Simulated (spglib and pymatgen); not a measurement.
An unreduced description of a crystal follows.

```cif
data_Ce4Ru4Sn4
_chemical_formula_sum 'Ce4 Ru4 Sn4'
_space_group_name_H-M_alt 'P 1'
_space_group_IT_number 1
_cell_length_a 11.79452
_cell_length_b 13.09799
_cell_length_c 6.37386
_cell_angle_alpha 132.317
_cell_angle_beta 22.298
_cell_angle_gamma 130.687
loop_
_space_group_symop_operation_xyz
  'x, y, z'
loop_
_atom_site_label
_atom_site_type_symbol
_atom_site_fract_x
_atom_site_fract_y
_atom_site_fract_z
_atom_site_occupancy
Ce1 Ce 0.92434 0.13674 0.56083 1
Ce2 Ce 0.19412 0.97062 0.39471 1
Ce3 Ce 0.19371 0.47075 0.89484 1
Ce4 Ce 0.92475 0.63661 0.06070 1
Ru1 Ru 0.24625 0.20991 0.63400 1
Ru2 Ru 0.24683 0.71066 0.13475 1
Ru3 Ru 0.87163 0.39670 0.82079 1
Ru4 Ru 0.87221 0.89745 0.32154 1
Sn1 Sn 0.47323 0.89172 0.31581 1
Sn2 Sn 0.47243 0.39199 0.81608 1
Sn3 Sn 0.64603 0.71537 0.13946 1
Sn4 Sn 0.64523 0.21564 0.63973 1
```

Question: Find the space group, the conventional cell and the occupied Wyckoff positions.

Answer: Monoclinic, point group 2/m, Pearson symbol mS24; the primitive cell holds 12 atoms. Sites, in one of the equivalent choices of origin:

Space group C2/m (No. 12); a = 11.7945 Å, b = 4.8367 Å, c = 9.9887 Å, α = 90.00°, β = 105.33°, γ = 90.00°

| atom | site | symmetry | x | y | z |
|---|---|---|---|---|---|
| Ce | 4i | m | 0.1345 | 0.0000 | 0.4171 |
| Ce | 4i | m | 0.3651 | 0.5000 | 0.0831 |
| Sn | 4i | m | 0.0860 | 0.5000 | 0.1620 |
| Sn | 4i | m | 0.4132 | 0.0000 | 0.3383 |
| Ru | 4i | m | 0.1870 | 0.0000 | 0.1562 |
| Ru | 4i | m | 0.1876 | 0.0000 | 0.6570 |

The structure is the DFT-relaxed one (GGA, GGA+U or r2SCAN) of Materials Project entry mp-610687. Analysis: spglib and pymatgen, 0.01 Å.
